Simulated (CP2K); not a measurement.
Consider 2-borylpyridine at its PBE geometry (Å).

```xyz
13

B     2.4234   -0.2036    0.2269
C     0.8795   -0.1543    0.1381
C     0.2312    0.8657   -0.5913
C    -1.1623    0.9013   -0.6655
C    -1.8776   -0.0931   -0.0021
C    -1.1684   -1.0780    0.7053
N     0.1641   -1.1280    0.7875
H     3.0691    0.6388   -0.3329
H     2.9636   -1.0713    0.8452
H     0.8337    1.6229   -1.0936
H    -1.6773    1.6834   -1.2242
H    -2.9673   -0.1163   -0.0253
H    -1.7116   -1.8674    1.2320
```

Method: CP2K XAS_TDP, all-electron GAPW, PBEh(45%), aug-cc-pVDZ, TDA, no relativity.

Question: Where do the C K-edge lines lie, and how strong are they?

Leading lines: C2 280.73 eV, C3 280.79 eV, C4 281.14 eV, C5 280.88 eV and C6 281.71 eV. The leading line of an atom is its first one with 35 % of the strongest within 2.5 eV of its lowest line over the strength cut. 

The first six lines of each atom with a strength over 0.0015:

```csv
atom,energy (eV),states,"strength, one atom"
"C2 (bonded to B, C and N)",280.73,1,0.0307
,283.45,1,0.0288
,286.31,1,0.0015
,287.11,1,0.0015
,287.29,2,0.0043
,287.68,1,0.0026
C3 (bonded to 2 C and H),280.79,1,0.0490
,282.52,1,0.0046
,284.65,1,0.0105
,285.63,1,0.0035
,286.23,1,0.0022
,286.42,1,0.0022
C4 (bonded to 2 C and H),281.14,1,0.0506
,282.73,1,0.0033
,284.62,1,0.0118
,285.43,1,0.0020
,286.01,1,0.0033
,286.34,1,0.0053
C5 (bonded to 2 C and H),280.88,1,0.0476
,284.55,1,0.0122
,285.10,1,0.0082
,285.96,1,0.0021
,287.05,1,0.0051
,287.14,1,0.0049
"C6 (bonded to C, N and H)",281.71,1,0.0552
,285.24,1,0.0110
,285.78,1,0.0022
,286.15,1,0.0033
,286.80,1,0.0046
,286.82,1,0.0018
```

Lines are vertical, at one geometry, with no vibrational structure. Without a correction of the core level, line positions, and the gaps between valence and Rydberg lines, follow the share of exact exchange. At this level such K lines come out 3 to 6 eV under measured ones. These values hold no scalar relativity, about 0.1 eV for C 1s. Rydberg lines, and the discretised continuum above threshold, depend on the basis and the box.

The run (CP2K, core-level spectrum, PBEh(45%), all-electron, C5H6BN, 13 atoms, basis aug-cc-pVDZ) took 2.5 min on 2 threads of Arm Neoverse V1, shared host.

[Banner, clock and machine lines of the logs are left out without a mark of their own.]

[Logs are printed without paths, hosts, clocks, repeated set-up lines and the standing remarks that a program may print on its own settings, such as how far it seeks lower states.]

[Hosts, paths, dates, database ids (printed as entryN), source tags and the programs' standing remarks are cut or masked in the printed files.]
